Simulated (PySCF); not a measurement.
Gas-phase reaction: 4 I2 + Al2H6 = 2 AlI + 6 HI

Method: PySCF energies plus ideal-gas RRHO corrections (1 bar). † marks an energy on the PBE0/def2-TZVP geometry and frequencies; other levels use their own. All species are closed-shell singlets. I: scalar-relativistic def2 core potential, no spin-orbit coupling. Al2H6: computed as isolated molecules; such fragments, hydroxides, amides, oligomers or adducts are transient or little studied in the gas.

r2SCAN/def2-TZVP† gives ΔH°(298 K) = -38 kJ.

Task: What do BLYP/def2-TZVP†, PBE/def2-SVP, PBE0/def2-TZVP give?

Result: BLYP/def2-TZVP†: -91 kJ; PBE/def2-SVP: -85 kJ; PBE0/def2-TZVP: -63 kJ. For scale, ΔH°(298 K) is -38 kJ at this level, -89 kJ at ωB97M-V/def2-TZVP†, and runs from -163 to -33 kJ over the 17 levels computed.
